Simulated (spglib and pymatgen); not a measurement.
Space group P-62m (No. 189); a = 7.653 Å, b = 7.653 Å, c = 4.168 Å, α = 90.00°, β = 90.00°, γ = 120.00°

```csv
atom,site,symmetry,x,y,z
Pr,3f,m2m,0.0000,0.5870,0.0000
Sn,3g,m2m,0.7504,0.7504,0.5000
Pd,2d,-6..,0.3333,0.6667,0.5000
Pd,1a,-62m,0.0000,0.0000,0.0000
```

Expand the sites to the full conventional cell.

9 atoms, in fractional coordinates:

| atom | x | y | z |
|---|---|---|---|
| Pr | 0.0000 | 0.5870 | 0.0000 |
| Pr | 0.4130 | 0.4130 | 0.0000 |
| Pr | 0.5870 | 0.0000 | 0.0000 |
| Sn | 0.0000 | 0.2496 | 0.5000 |
| Sn | 0.2496 | 0.0000 | 0.5000 |
| Sn | 0.7504 | 0.7504 | 0.5000 |
| Pd | 0.3333 | 0.6667 | 0.5000 |
| Pd | 0.6667 | 0.3333 | 0.5000 |
| Pd | 0.0000 | 0.0000 | 0.0000 |

Coordinates from mp-21054 of the Materials Project (computed, not measured). Analysis: spglib and pymatgen, 0.01 Å.
